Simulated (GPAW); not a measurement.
Input and output of a self-consistent single point for ZrC (I4mm, 2 atoms in the cell) (GPAW).

Method of the run: PBE, GPAW PAW datasets PBE (gpaw-data 1.0.1) (plane waves; GPAW).

```
ZrC
1.0
    0.00000     2.35705     2.35705
    2.35705     0.00000     2.35705
    2.35705     2.35705     0.00000
Zr C
1 1
Direct
  0.01061   0.01061   0.98939
  0.50000   0.50000   0.50000
```

Reference input (self-consistent single point, DFT PBE, plane waves, GPAW PAW datasets PBE (gpaw-data 1.0.1)): mode = pw; ecut = 900 eV; xc = PBE; kpts = 6 6 6; mesh shift (steps) = 0 0 0; occupations.name = fermi-dirac; occupations.width = 0.1 eV; nbands = -10; symmetry.symmorphic = false; symmetry.tolerance = 0.0005; maxiter = 150. This run's input differs from it in these lines:

```diff
@@ -2,3 +2,3 @@
 from ase.units import GPa
-from gpaw import GPAW, PW, FermiDirac
+from gpaw import GPAW, PW
 
@@ -14,4 +14,4 @@
             xc='PBE',
-            kpts={'size': (6, 6, 6), 'gamma': True},
-            occupations=FermiDirac(0.1),
+            kpts={'size': (10, 10, 10), 'gamma': True},
+            occupations={'name': 'methfessel-paxton', 'width': 1.0, 'order': 0},
             nbands=-10,
```

Log, with long lists cut:

```
     iter     time        total  log10-change:
                         energy   eigst   dens
iter:   1 --:--:--   -20.199817
iter:   2 --:--:--   -19.609196   -1.43  -0.87
iter:   3 --:--:--   -18.373237   -1.26  -0.94
iter:   4 --:--:--   -18.375079   -2.52  -1.45
iter:   5 --:--:--   -18.383155   -2.36  -1.55
iter:   6 --:--:--   -18.381306   -4.23  -2.44
iter:   7 --:--:--   -18.380020c  -3.32  -2.65
iter:   8 --:--:--   -18.379853c  -4.74  -2.92
iter:   9 --:--:--   -18.379837c  -6.40  -3.59
iter:  10 --:--:--   -18.379853c  -6.28  -3.57
iter:  11 --:--:--   -18.379835c  -6.49  -3.56
iter:  12 --:--:--   -18.379833c  -6.58  -3.59
iter:  13 --:--:--   -18.379816c  -6.20  -3.62
iter:  14 --:--:--   -18.379807c  -6.91  -3.84
iter:  15 --:--:--   -18.379800c  -7.40  -3.90
iter:  16 --:--:--   -18.379802c  -8.26c -3.99
iter:  17 --:--:--   -18.379827c  -6.78  -4.04c
iter:  18 --:--:--   -18.379825c  -8.80c -4.64c
Converged after 18 iterations.

Dipole moment: (0.000000, 0.000000, -0.860472) |e|*Ang

Energy contributions relative to reference atoms: (reference = -98921.199351)

Kinetic:        +12.635211
Potential:      -14.773933
External:        +0.000000
XC:             -16.482453
Entropy (-ST):   -0.222381
Local:           +0.352540
SIC:             +0.000000
--------------------------
Free energy:    -18.491016
Extrapolated:   -18.379825

Showing only first 2 kpts
 Kpt  Band  Eigenvalues  Occupancy
  0     6     11.06021    0.35170
  0     7     11.19560    0.26153
  0     8     11.45334    0.13694
  0     9     11.66841    0.07322

  1     6     10.37534    1.02971
  1     7     10.46211    0.93189
  1     8     11.10937    0.31691
  1     9     12.60007    0.00188

Fermi level: 10.40168

No gap
No difference between direct/indirect transitions
Energy (eV): -18.379825

Forces in eV/Ang:
  0 Zr    0.00000    0.00000   -0.35305
  1 C     0.00000    0.00000    0.35093

Stress tensor:
     0.007436     0.000000     0.000000
     0.000000     0.007436     0.000000
     0.000000     0.000000     0.003742
Stress (GPa, Voigt): [1.1914 1.1914 0.5995 0.     0.     0.    ]
```

The run converged in 18 iterations. GPAW prints stress with tension positive. Against the reference run the free energy goes down by 48.4 meV/atom and the largest force goes from 0.299 to 0.353 eV/Å.

At such cutoffs GPAW's stress carries a finite-basis (Pulay) error, which enters relaxed cells too; its log prints stress with tension positive.

The starting cell has typed, rounded lattice constants, without a prior relaxation at this level. Its lattice was rescaled by up to half a per cent. One atom was moved a little off its site on purpose.

Cost on one core of a shared machine: roughly 80 s.
